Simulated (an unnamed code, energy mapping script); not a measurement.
# MnSe: J from the energies of magnetic orders, part 2 of 3

Wanted: the magnetic order of MnSe, its couplings and an estimate of its ordering temperature, by PBE+U (4 eV).

PBE with U = 4 eV on Mn d, ortho-atomic projectors; plane waves, U on orthogonalised atomic orbitals unless named otherwise, collinear spin, no spin–orbit coupling.

So far. Step 4 (Run 1 (parallel; cell A, 4 atoms)): The run ends ferromagnetic.

The database entry behind the starting cell differs from later determinations by our own check (about 0.4 % short), so it need not match the best structure at ambient conditions.

### 5. Run 2 (compensated +−; cell A, 4 atoms)

This order reverses 6 of the 12 neighbours at 3.85 Å, 6 of the 6 neighbours at 5.44 Å and 12 of the 24 neighbours at 6.66 Å, counted for an average magnetic atom.

Input file input.yaml:

```yaml
crystal:
  lattice:
    - [0.0, -2.72, -2.72]
    - [-2.72, 0.0, -2.72]
    - [2.72, 2.72, -5.44]
  atoms:
    - { symbol: Mn, position: [0.5, 0.5, 0.5], spin: 4.5 }
    - { symbol: Mn, position: [0.0, 0.0, 0.0], spin: -4.5 }
    - { symbol: Se, position: [0.75, 0.75, 0.75] }
    - { symbol: Se, position: [0.25, 0.25, 0.25] }
magnetization:
  spin_polarized: true
kpoints:
  mp_grid: { grid: [8, 8, 8] }
hamiltonian:
  xc: pbe
  hubbard:
    sites:
      - { species: Mn, l: d, u_eff: 4.0 }
      - { site: 0, l: d, u_eff: 4.0, starting_ns: [{ spin: up, occupation_matrix: mn1_major }, { spin: down, occupation_matrix: mn1_minor }] }
      - { site: 1, l: d, u_eff: 4.0, starting_ns: [{ spin: up, occupation_matrix: mn1_minor }, { spin: down, occupation_matrix: mn1_major }] }
    projectors: ortho-atomic
    occupation_matrices:
      mn1_major:
        matrix:
          - [0.993, 0.0, 0.0, 0.0, 0.0]
          - [0.0, 0.998, 0.0, 0.0, 0.0]
          - [0.0, 0.0, 0.998, 0.0, 0.0]
          - [0.0, 0.0, 0.0, 0.993, 0.0]
          - [0.0, 0.0, 0.0, 0.0, 0.998]
      mn1_minor:
        matrix:
          - [0.109, 0.0, 0.0, 0.0, 0.0]
          - [0.0, 0.023, 0.0, 0.0, 0.0]
          - [0.0, 0.0, 0.023, 0.0, 0.0]
          - [0.0, 0.0, 0.0, 0.109, 0.0]
          - [0.0, 0.0, 0.0, 0.0, 0.023]
scf:
  occupations: { method: fermi_dirac, width: 0.05 }
output:
  eigenvalues: true
  write_density: true
  write_potential: true
  elf: true
  volumetric_format: npy
```

The run is started by

```sh
> dft run input.yaml --threads 4 --pin off --max-ram 8192MiB --backend cpu --events-out ev --progress --plain --runs-dir out
```

Numbers of over 12 decimals in the logs are rounded to 6 here.

Output:

```text
[...]
Crystal: 4 atoms, lattice volume = 80.495 Å³
Basis set: ecut = 420 eV, 1527 PW (Γ)
Bands: 43, of which v1, the nominal top of the filled ones, is band 31 counted from 1 (30 counted from 0)
Symmetry: 12 space group operations
[...]
k-points: 65 of 512
[...]
Starting moments: Σ|m| = 9 μB on 2 of 4 sites
Starting magnetic order: antiferromagnet; a translation exchanges its spin sublattices: spin-degenerate at every k-point
[...]
the translation (0.5, 0.5, 0.5) carries every atom to within crystal.symmetry.tolerance of an atom of its element with the starting moment reversed, but both spin channels are solved: the dense FFT box has an odd point count along it
SCF iter   1: F=—  HF=-18739.169567 eV  |F-HF|=—  |Δ(HF+E_count)|=         —  Δρ=9.42e-2 (↑9.42e-2 ↓9.42e-2)  dr2=2.90e1  dr2_m=2.93e-1  M=-0.000 μB ∫|m|=7.860 μB  β_m=0.30  ethr=3.10e-3  ⟨swp⟩=5.0  Hψ=19034  notcnv=0  defer=23
[...]
SCF iter  11: F=-18735.697390 eV  HF=-18735.697390 eV  |F-HF|=3.00e-8  |Δ(HF+E_count)|=   5.10e-7  Δρ=2.79e-6 (↑2.77e-6 ↓2.79e-6)  dr2=3.21e-8  dr2_m=1.01e-10  M=-0.000 μB ∫|m|=9.472 μB  ethr=1.61e-10  ⟨swp⟩=7.9  Hψ=22627  notcnv=0
SCF 1 converged in 11 iterations: F = -18735.697390 eV  dr2 = 3.21e-8
[...]
SCF converged after 11 iterations
Magnetization: -0.0000 μB (31.0000 up, 31.0000 down)
Absolute magnetization: 9.4766 μB (∫|ρ↑−ρ↓|, with the PAW one-centre terms)
[...]
Per-site moments (μB) at R_I (Å): [(4.469085, 1.122000), (-4.469086, 1.122), (-2.699762559194285e-8, 1.122000), (-2.699762517520105e-8, 1.122)]
Free energy (F): -18735.697390 eV
[...]
Internal energy: -18735.697390 eV  (E = F + TS)
E sigma→0 (E₀):  -18735.697390 eV
Entropy (-TS):   -0.000000 eV (-0.000 meV/atom)
Fermi energy:    11.286355 eV
[...]
--- Specified on-site occupations, and those of the state reported ---
  electrons in the specified blocks: 10.5340 specified, 10.6242 found
[...]
--- Band table (eV; the first three rows and the last of 130) ---
  k-point 0 ↑: bands = [... 27 lower, 9.6414, 9.9588, 9.9588, 9.9610, 12.7219, 13.4590, 13.4590, 13.5353, ... 8 higher]
  k-point 1 ↑: bands = [... 27 lower, 9.5004, 9.5830, 10.1121, 10.1121, 13.0866, 13.4463, 13.4463, 13.4464, ... 8 higher]
  k-point 2 ↑: bands = [... 27 lower, 9.3100, 9.3100, 10.3337, 10.3337, 13.2816, 13.4091, 13.4091, 13.8474, ... 8 higher]
  k-point 64 ↓: bands = [... 27 lower, 7.1322, 7.9224, 9.2189, 9.2954, 12.7911, 13.5764, 13.6510, 13.9444, ... 8 higher]
Occupation matrices written to <dir>
```

Wall time 9.2 s (4 threads of Arm Neoverse V1, shared host); peak memory 0.68 GiB; 36 s of CPU time.

Spin moment in the sphere by atom:

| atom | spin moment in the sphere (μB) |
| --- | --- |
| Mn1 | 4.47 |
| Mn2 | -4.47 |
| Se3 | 0.00 |
| Se4 | 0.00 |

The run ends antiferromagnetic, 45.25 meV a magnetic atom below the parallel order of its cell.

Spin density in the ac plane at fractional y = 0.000, with atoms of Mn within 0.2 Å of it.

Ten even steps from '_' (-8.1 e/Å³) to '@' (0.0 e/Å³), each cell a mean:
```
::==%%@@@@@@@@@@@@@@@@@@%%++
####%%@@@@@@@@@@@@@@@@@@@@%%
@@@@@@@@@@@@@@@@@@@@@@@@@@@@
@@@@@@@@@@@@@@@@@@@@@@@@@@@@
@@@@@@@@@@@@@@@@@@@@@@@@@@@@
@@@@@@@@@@@@@@@@@@@@@@@@@@@@
@@@@@@@@@@@@@@@@@@@@@@@@@@@@
@@@@@@@@@@@@@@@@@@@@@@@@@@@@
@@@@@@@@@@@@@@@@@@@@@@@@@@@@
@@@@@@@@@@@@@@@@@@@@@@@@@@@@
@@@@@@@@@@@@@@@@@@@@@@@@@@@@
@@@@@@@@@@@@@@@@@@@@@@@@@@@@
@@@@@@@@@@@@@@@@@@@@@@@@@@@@
@@@@@@@@@@@@@@@@@@@@@@@@@@@@
@@@@@@@@@@@@@@@@@@@@@@@@@@@@
@@@@@@@@@@@@@@@@@@@@@@@@@@@@
@@@@@@@@@@@@@@@@@@@@@@@@@@@@
@@@@@@@@@@@@@@@@@@@@@@@@@@@@
@@@@@@@@@@@@@@@@@@@@@@@@@@@@
@@@@@@@@@@@@@@@@@@@@@@@@@@@@
@@@@@@@@@@@@@@@@@@@@@@@@@@@@
%%@@@@@@@@@@@@@@@@@@@@@@%%%%
==##@@@@@@@@@@@@@@@@@@@@##==
__==%%@@@@@@@@@@@@@@@@@@##::
```
Columns run along a (3.8 Å), rows up along c (6.7 Å). Atoms in or near the plane, at fractional coordinates: Mn at (0.00, 0.00).

ELF in the ac plane at fractional y = 0.000, with atoms of Mn within 0.2 Å of it. It is the smooth field of the valence electrons, not physical close to the nuclei.

Ten even steps from '0' (0.05) to '9' (0.88), each cell a mean:
```
98620111110258
77521234431135
33211367764212
01012578887521
10013688888752
10014788888874
20013688888875
20002578898876
20000357888875
10000135677764
10000012355532
00111100122211
12344321000000
24667653100000
35788876410000
36888887631001
36888988752000
25788888863100
14788888863100
01468888752100
21146777631122
53113454321256
87311122111378
98520000001379
```
Columns run along a (3.8 Å), rows up along c (6.7 Å). Atoms in or near the plane, at fractional coordinates: Mn at (0.00, 0.00).

### 6. Run 3 (parallel; cell B, 4 atoms)

A new cell needs its own zero of energy.

This run holds the same structure in another cell (c 6.663 → 5.440 Å, α 73.2 → 90.0°, β 73.2 → 90.0°, γ 60.0 → 90.0°).

Input file input.yaml:

```yaml
crystal:
  lattice:
    - [0.0, -2.72, -2.72]
    - [0.0, 2.72, -2.72]
    - [5.44, 0.0, 0.0]
  atoms:
    - { symbol: Mn, position: [0.5, 0.5, 0.5], spin: 4.5 }
    - { symbol: Mn, position: [0.0, 0.0, 0.0], spin: 4.5 }
    - { symbol: Se, position: [0.5, 0.5, 0.0] }
    - { symbol: Se, position: [0.0, 0.0, 0.5] }
magnetization:
  spin_polarized: true
kpoints:
  mp_grid: { grid: [7, 7, 5] }
hamiltonian:
  xc: pbe
  hubbard:
    sites:
      - { species: Mn, l: d, u_eff: 4.0 }
      - { site: 0, l: d, u_eff: 4.0, starting_ns: [{ spin: up, occupation_matrix: mn1_major }, { spin: down, occupation_matrix: mn1_minor }] }
      - { site: 1, l: d, u_eff: 4.0, starting_ns: [{ spin: up, occupation_matrix: mn1_major }, { spin: down, occupation_matrix: mn1_minor }] }
    projectors: ortho-atomic
    occupation_matrices:
      mn1_major:
        matrix:
          - [0.993, 0.0, 0.0, 0.0, 0.0]
          - [0.0, 0.998, 0.0, 0.0, 0.0]
          - [0.0, 0.0, 0.998, 0.0, 0.0]
          - [0.0, 0.0, 0.0, 0.993, 0.0]
          - [0.0, 0.0, 0.0, 0.0, 0.998]
      mn1_minor:
        matrix:
          - [0.109, 0.0, 0.0, 0.0, 0.0]
          - [0.0, 0.023, 0.0, 0.0, 0.0]
          - [0.0, 0.0, 0.023, 0.0, 0.0]
          - [0.0, 0.0, 0.0, 0.109, 0.0]
          - [0.0, 0.0, 0.0, 0.0, 0.023]
scf:
  occupations: { method: fermi_dirac, width: 0.05 }
output:
  eigenvalues: true
```

Output:

```text
[...]
Crystal: 4 atoms, lattice volume = 80.495 Å³
Basis set: ecut = 420 eV, 1539 PW (Γ)
Bands: 43, of which v1, the nominal top of the filled ones, is band 31 counted from 1 (30 counted from 0)
Symmetry: 32 space group operations
[...]
k-points: 30 of 245
[...]
Starting moments: Σ|m| = 9 μB on 2 of 4 sites
[...]
k-point 0 ↑: bands = [... 27 lower, 5.6034, 5.6830, 5.6830, 6.3370, 8.1058, 8.1058, 9.9079, 9.9079, ... 8 higher]
  k-point 1 ↑: bands = [... 27 lower, 5.4781, 5.5944, 5.5944, 7.1710, 8.3255, 8.3255, 9.2664, 9.7746, ... 8 higher]
  k-point 2 ↑: bands = [... 27 lower, 5.4267, 5.4267, 5.4331, 7.9954, 8.5634, 8.8376, 8.8376, 9.3871, ... 8 higher]
  k-point 29 ↓: bands = [... 27 lower, 13.1622, 13.3107, 13.4544, 13.6611, 13.7433, 13.8544, 13.9549, 14.1097, ... 8 higher]
Occupation matrices written to <dir>
[key lines of the parts left out:]
SCF converged after 11 iterations
Magnetization: 10.0000 μB (36.0000 up, 26.0000 down)
Free energy (F): -18735.606444 eV
Fermi energy:    11.276156 eV
```

Wall time 4.4 s (4 threads); peak memory 0.5 GiB.

The run ends ferromagnetic. For each magnetic atom its energy differs from the parallel run of the first cell by 0.42 meV, an error that one common reference would have brought in.

### 7. Compensated +− start in cell B (4 atoms)

This order reverses 8 of the 12 neighbours at 3.85 Å, 0 of the 6 neighbours at 5.44 Å and 16 of the 24 neighbours at 6.66 Å, counted for an average magnetic atom.

input.yaml, as its differences from that of step 6:

```diff
@@ -7,3 +7,3 @@
     - { symbol: Mn, position: [0.5, 0.5, 0.5], spin: 4.5 }
-    - { symbol: Mn, position: [0.0, 0.0, 0.0], spin: 4.5 }
+    - { symbol: Mn, position: [0.0, 0.0, 0.0], spin: -4.5 }
     - { symbol: Se, position: [0.5, 0.5, 0.0] }
@@ -20,3 +20,3 @@
       - { site: 0, l: d, u_eff: 4.0, starting_ns: [{ spin: up, occupation_matrix: mn1_major }, { spin: down, occupation_matrix: mn1_minor }] }
-      - { site: 1, l: d, u_eff: 4.0, starting_ns: [{ spin: up, occupation_matrix: mn1_major }, { spin: down, occupation_matrix: mn1_minor }] }
+      - { site: 1, l: d, u_eff: 4.0, starting_ns: [{ spin: up, occupation_matrix: mn1_minor }, { spin: down, occupation_matrix: mn1_major }] }
     projectors: ortho-atomic
```

Output:

```text
[...]
Crystal: 4 atoms, lattice volume = 80.495 Å³
Basis set: ecut = 420 eV, 1539 PW (Γ)
Bands: 43, of which v1, the nominal top of the filled ones, is band 31 counted from 1 (30 counted from 0)
Symmetry: 16 space group operations
[...]
k-points: 30 of 245
[...]
Starting moments: Σ|m| = 9 μB on 2 of 4 sites
[...]
k-point 1 ↑: bands = [... 27 lower, 8.3836, 9.2415, 9.8016, 9.8016, 12.2708, 12.4511, 12.9387, 13.3748, ... 8 higher]
  k-point 2 ↑: bands = [... 27 lower, 8.7316, 8.7316, 9.4102, 9.4102, 12.4605, 12.9372, 13.2960, 13.8221, ... 8 higher]
  k-point 29 ↓: bands = [... 27 lower, 7.1341, 7.5710, 7.8743, 8.5705, 13.1708, 13.4330, 13.5511, 13.6687, ... 8 higher]
Occupation matrices written to <dir>
[key lines of the parts left out:]
SCF converged after 11 iterations
Magnetization: -0.0000 μB (31.0000 up, 31.0000 down)
Free energy (F): -18735.633074 eV
Fermi energy:    11.257879 eV
```

Wall time 4.2 s (4 threads); peak memory 0.52 GiB; 16 s of CPU time.

The run ends antiferromagnetic, 13.50 meV a magnetic atom below the parallel order of its cell.

### 8. Order 5: parallel, cell C of 6 atoms

A new cell needs its own zero of energy.

Input file input.yaml:

```yaml
crystal:
  lattice:
    - [0.0, 2.72, 2.72]
    - [0.0, 2.72, -2.72]
    - [-8.16, -2.72, 0.0]
  atoms:
    - { symbol: Mn, position: [0.0, 0.0, 0.0], spin: 4.5 }
    - { symbol: Mn, position: [0.333333333, 0.333333333, 0.666666667], spin: 4.5 }
    - { symbol: Mn, position: [0.666666667, 0.666666667, 0.333333333], spin: 4.5 }
    - { symbol: Se, position: [0.833333333, 0.833333333, 0.666666667] }
    - { symbol: Se, position: [0.166666667, 0.166666667, 0.333333333] }
    - { symbol: Se, position: [0.5, 0.5, 0.0] }
magnetization:
  spin_polarized: true
kpoints:
  mp_grid: { grid: [7, 7, 7] }
hamiltonian:
  xc: pbe
  hubbard:
    sites:
      - { species: Mn, l: d, u_eff: 4.0 }
      - { site: 0, l: d, u_eff: 4.0, starting_ns: [{ spin: up, occupation_matrix: mn1_major }, { spin: down, occupation_matrix: mn1_minor }] }
      - { site: 1, l: d, u_eff: 4.0, starting_ns: [{ spin: up, occupation_matrix: mn1_major }, { spin: down, occupation_matrix: mn1_minor }] }
      - { site: 2, l: d, u_eff: 4.0, starting_ns: [{ spin: up, occupation_matrix: mn1_major }, { spin: down, occupation_matrix: mn1_minor }] }
    projectors: ortho-atomic
    occupation_matrices:
      mn1_major:
        matrix:
          - [0.993, 0.0, 0.0, 0.0, 0.0]
          - [0.0, 0.998, 0.0, 0.0, 0.0]
          - [0.0, 0.0, 0.998, 0.0, 0.0]
          - [0.0, 0.0, 0.0, 0.993, 0.0]
          - [0.0, 0.0, 0.0, 0.0, 0.998]
      mn1_minor:
        matrix:
          - [0.109, 0.0, 0.0, 0.0, 0.0]
          - [0.0, 0.023, 0.0, 0.0, 0.0]
          - [0.0, 0.0, 0.023, 0.0, 0.0]
          - [0.0, 0.0, 0.0, 0.109, 0.0]
          - [0.0, 0.0, 0.0, 0.0, 0.023]
scf:
  occupations: { method: fermi_dirac, width: 0.05 }
output:
  eigenvalues: true
```

Output:

```text
[...]
Crystal: 6 atoms, lattice volume = 120.742 Å³
Basis set: ecut = 420 eV, 2343 PW (Γ)
Bands: 64, of which v1, the nominal top of the filled ones, is band 47 counted from 1 (46 counted from 0)
Symmetry: 48 space group operations
[...]
k-points: 40 of 343
[...]
Starting moments: Σ|m| = 13.5 μB on 3 of 6 sites
[...]
k-point 0 ↑: bands = [... 43 lower, 5.4823, 5.4823, 7.7631, 7.7631, 8.6507, 8.6507, 8.6507, 8.6507, ... 13 higher]
  k-point 1 ↑: bands = [... 43 lower, 5.5639, 5.5639, 7.3567, 8.0841, 8.4085, 8.4085, 8.9195, 8.9195, ... 13 higher]
  k-point 2 ↑: bands = [... 43 lower, 5.6349, 5.6349, 6.8780, 8.2219, 8.2219, 8.3526, 9.1881, 9.1881, ... 13 higher]
  k-point 39 ↓: bands = [... 43 lower, 13.1336, 13.3913, 13.3913, 13.6885, 13.6885, 13.9232, 13.9506, 13.9506, ... 13 higher]
Occupation matrices written to <dir>
[key lines of the parts left out:]
SCF converged after 11 iterations
Magnetization: 15.0000 μB (54.0000 up, 39.0000 down)
Free energy (F): -28103.409667 eV
Fermi energy:    11.282195 eV
```

Elapsed: 13 s, on 4 threads; peak memory 0.83 GiB.

The run ends ferromagnetic. For each magnetic atom its energy differs from the parallel run of the first cell by 0.38 meV, an error that one common reference would have brought in.

### 9. Order 6: uncompensated ++−, cell C of 6 atoms

This order reverses 5.33 of the 12 neighbours at 3.85 Å, 1.33 of the 6 neighbours at 5.44 Å and 16 of the 24 neighbours at 6.66 Å, counted for an average magnetic atom.

input.yaml, as its differences from that of step 8:

```diff
@@ -8,3 +8,3 @@
     - { symbol: Mn, position: [0.333333333, 0.333333333, 0.666666667], spin: 4.5 }
-    - { symbol: Mn, position: [0.666666667, 0.666666667, 0.333333333], spin: 4.5 }
+    - { symbol: Mn, position: [0.666666667, 0.666666667, 0.333333333], spin: -4.5 }
     - { symbol: Se, position: [0.833333333, 0.833333333, 0.666666667] }
@@ -23,3 +23,3 @@
       - { site: 1, l: d, u_eff: 4.0, starting_ns: [{ spin: up, occupation_matrix: mn1_major }, { spin: down, occupation_matrix: mn1_minor }] }
-      - { site: 2, l: d, u_eff: 4.0, starting_ns: [{ spin: up, occupation_matrix: mn1_major }, { spin: down, occupation_matrix: mn1_minor }] }
+      - { site: 2, l: d, u_eff: 4.0, starting_ns: [{ spin: up, occupation_matrix: mn1_minor }, { spin: down, occupation_matrix: mn1_major }] }
     projectors: ortho-atomic
```

Output:

```text
[...]
Crystal: 6 atoms, lattice volume = 120.742 Å³
Basis set: ecut = 420 eV, 2343 PW (Γ)
Bands: 64, of which v1, the nominal top of the filled ones, is band 47 counted from 1 (46 counted from 0)
Symmetry: 16 space group operations
[...]
k-points: 40 of 343
[...]
Starting moments: Σ|m| = 13.5 μB on 3 of 6 sites
[...]
k-point 1 ↑: bands = [... 43 lower, 8.4018, 8.9112, 8.9112, 9.7346, 9.9117, 9.9117, 12.2028, 12.4651, ... 13 higher]
  k-point 2 ↑: bands = [... 43 lower, 8.2685, 9.1360, 9.1360, 9.2974, 9.8076, 9.8076, 11.8586, 12.4651, ... 13 higher]
  k-point 39 ↓: bands = [... 43 lower, 8.5857, 12.2218, 12.5741, 12.9414, 13.1710, 13.2225, 13.6451, 13.7522, ... 13 higher]
Occupation matrices written to <dir>
[key lines of the parts left out:]
SCF converged after 12 iterations
Magnetization: 5.0000 μB (49.0000 up, 44.0000 down)
Free energy (F): -28103.478149 eV
Fermi energy:    11.380675 eV
```

Run time: 16 s. Hardware: 4 threads; peak memory 0.86 GiB; 63 s of CPU time.

The run ends ferrimagnetic, 22.98 meV a magnetic atom below the parallel order of its cell.

### 10. Order 7: parallel, cell D of 6 atoms

A new cell needs its own zero of energy.

This run holds the same structure in another cell (c 8.601 → 9.422 Å, α 102.9 → 90.0°, β 102.9 → 90.0°, γ 90.0 → 120.0°).

Input file input.yaml:

```yaml
crystal:
  lattice:
    - [0.0, 2.72, 2.72]
    - [-2.72, 0.0, -2.72]
    - [-5.44, -5.44, 5.44]
  atoms:
    - { symbol: Mn, position: [0.0, 0.0, 0.0], spin: 4.5 }
    - { symbol: Mn, position: [0.333333333, 0.666666667, 0.666666667], spin: 4.5 }
    - { symbol: Mn, position: [0.666666667, 0.333333333, 0.333333333], spin: 4.5 }
    - { symbol: Se, position: [0.666666667, 0.333333333, 0.833333333] }
    - { symbol: Se, position: [0.0, 0.0, 0.5] }
    - { symbol: Se, position: [0.333333333, 0.666666667, 0.166666667] }
magnetization:
  spin_polarized: true
kpoints:
  mp_grid: { grid: [8, 8, 3] }
hamiltonian:
  xc: pbe
  hubbard:
    sites:
      - { species: Mn, l: d, u_eff: 4.0 }
      - { site: 0, l: d, u_eff: 4.0, starting_ns: [{ spin: up, occupation_matrix: mn1_major }, { spin: down, occupation_matrix: mn1_minor }] }
      - { site: 1, l: d, u_eff: 4.0, starting_ns: [{ spin: up, occupation_matrix: mn1_major }, { spin: down, occupation_matrix: mn1_minor }] }
      - { site: 2, l: d, u_eff: 4.0, starting_ns: [{ spin: up, occupation_matrix: mn1_major }, { spin: down, occupation_matrix: mn1_minor }] }
    projectors: ortho-atomic
    occupation_matrices:
      mn1_major:
        matrix:
          - [0.993, 0.0, 0.0, 0.0, 0.0]
          - [0.0, 0.998, 0.0, 0.0, 0.0]
          - [0.0, 0.0, 0.998, 0.0, 0.0]
          - [0.0, 0.0, 0.0, 0.993, 0.0]
          - [0.0, 0.0, 0.0, 0.0, 0.998]
      mn1_minor:
        matrix:
          - [0.109, 0.0, 0.0, 0.0, 0.0]
          - [0.0, 0.023, 0.0, 0.0, 0.0]
          - [0.0, 0.0, 0.023, 0.0, 0.0]
          - [0.0, 0.0, 0.0, 0.109, 0.0]
          - [0.0, 0.0, 0.0, 0.0, 0.023]
scf:
  occupations: { method: fermi_dirac, width: 0.05 }
output:
  eigenvalues: true
```

Output:

```text
[...]
Crystal: 6 atoms, lattice volume = 120.742 Å³
Basis set: ecut = 420 eV, 2287 PW (Γ)
Bands: 64, of which v1, the nominal top of the filled ones, is band 47 counted from 1 (46 counted from 0)
Symmetry: 36 space group operations
[...]
k-points: 25 of 192
[...]
Starting moments: Σ|m| = 13.5 μB on 3 of 6 sites
[...]
k-point 1 ↑: bands = [... 43 lower, 5.5730, 5.5730, 6.5319, 7.5759, 8.9146, 10.0438, 10.0438, 10.3838, ... 13 higher]
  k-point 2 ↑: bands = [... 43 lower, 5.5502, 5.5665, 6.8723, 6.9107, 8.9109, 9.4703, 9.9179, 10.0142, ... 13 higher]
  k-point 24 ↓: bands = [... 43 lower, 13.5609, 13.5731, 13.6254, 13.7018, 13.8645, 13.9577, 14.0510, 14.1048, ... 13 higher]
Occupation matrices written to <dir>
[key lines of the parts left out:]
SCF converged after 11 iterations
Magnetization: 15.0000 μB (54.0000 up, 39.0000 down)
Free energy (F): -28103.411000 eV
Fermi energy:    11.233835 eV
```

Wall time 8.2 s (4 threads); peak memory 0.72 GiB.

The run ends ferromagnetic. For each magnetic atom its energy differs from the parallel run of the first cell by 0.05 meV, an error that one common reference would have brought in.

(Continued in part 3 of 3.)

[Logs and program files are shortened in this print: banners, set-up blocks, solver, clock and traceback lines can be left out without a mark of their own.]

[Logs are printed without paths, hosts, clocks, repeated set-up lines and the standing remarks that a program may print on its own settings, such as how far it seeks lower states.]

[Hosts, paths, dates, database ids (printed as entryN), source tags and the programs' standing remarks are cut or masked in the printed files.]

[Where a cell is said to come from a database of computed structures, the database is the Materials Project.]
